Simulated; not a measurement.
Time series of an NVE run of NaCl (rock salt), cell Na32Cl32, begun in the crystal structure [in the run: it stayed crystalline; density 1.97 g/cm³, volume +10 % from the start crystal's]. The numbers are results of r2SCAN (plane waves, PAW), not measurements. Free energies are counted from the first row's. On the run's last frame a denser k-mesh moved the forces by 0.001 eV/Å rms, the static pressure by -0.01 GPa and the free energy by -1 meV/atom, which is about how far such values are converged.

```csv
t (fs),F − F0 (eV),E_kin (eV),P (GPa),gap at the supercell's Γ (eV)
0.0,0.000,5.779,0.35,4.32
112.0,-1.860,7.637,-0.06,4.81
224.0,-1.061,6.840,-0.08,4.82
336.0,-1.364,7.142,-0.04,4.88
448.0,-1.320,7.099,0.10,4.85
560.0,-0.807,6.586,0.11,4.65
672.0,-1.990,7.769,0.02,4.62
784.0,-1.606,7.387,-0.16,4.67
896.0,-1.124,6.905,0.06,4.94
1008.0,-1.380,7.162,0.02,4.88
1120.0,-1.105,6.887,-0.07,4.59
1232.0,-1.506,7.289,-0.04,4.57
1344.0,-1.297,7.080,0.13,4.80
1456.0,-0.189,5.973,0.35,4.83
1568.0,-0.547,6.333,0.20,4.49
1680.0,-1.441,7.225,-0.11,4.73
1792.0,-1.034,6.819,0.03,4.53
1904.0,-1.985,7.770,-0.03,4.79
2016.0,-1.035,6.820,-0.15,4.49
2128.0,-1.548,7.334,-0.07,4.66
2240.0,-1.263,7.048,0.20,4.63
2352.0,-0.844,6.631,0.17,4.60
2464.0,-0.833,6.619,0.21,4.89
2576.0,-0.875,6.663,0.24,4.86
2688.0,-2.195,7.983,0.13,4.80
2800.0,-1.532,7.321,0.01,4.87
2912.0,-0.748,6.537,0.15,4.60
3024.0,-1.042,6.831,-0.15,4.47
3136.0,-0.961,6.751,0.25,4.83
3248.0,-1.588,7.378,0.19,5.04
3360.0,-1.097,6.888,0.09,4.83
```

### Question
Estimate the mean temperature and pressure of the run and judge its energy conservation.

### Answer
With 3N − 3 = 189 degrees of freedom, T = 2⟨E_kin⟩/((3N − 3)k_B) = 856 ± 3 K over all steps; mean pressure 0.05 ± 0.02 GPa; F + E_kin drifts by 0.06 meV/atom per ps, negligible against the kinetic energy of 110 meV/atom. The gap at the supercell's Γ point averages 4.72 eV.
